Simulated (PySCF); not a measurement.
Gas-phase reaction: 2 H2CSiH2 + C4H10 (isobutane) → Si(CH3)4 + (CH3)2Si

Energies from PySCF, thermal terms from the rigid-rotor harmonic-oscillator model, ideal gas at 1 bar. † marks an energy on the PBE0/def2-TZVP geometry and frequencies; other levels use their own. MP2 and CCSD(T) freeze the core. 6-31G* has spherical d functions here. All species are closed-shell singlets. B3LYP is the form with VWN-RPA correlation. H2CSiH2, (CH3)2Si: computed as isolated molecules; such fragments, hydroxides, amides, oligomers or adducts are transient or little studied in the gas. MP2 isn't extrapolated to the basis-set limit. CCSD(T) isn't extrapolated to the basis-set limit.

CCSD(T)/def2-SVP† gives ΔH°(298 K) = -272 kJ.

**Question.** What do B3LYP/6-31G*, r2SCAN/def2-TZVP†, MP2/def2-SVP† give?

**Answer.** B3LYP/6-31G*: -293 kJ; r2SCAN/def2-TZVP†: -320 kJ; MP2/def2-SVP†: -289 kJ. For scale, ΔH°(298 K) is -272 kJ at this level, -340 kJ at ωB97M-V/def2-TZVP†, and runs from -340 to -81 kJ over the 18 levels computed.
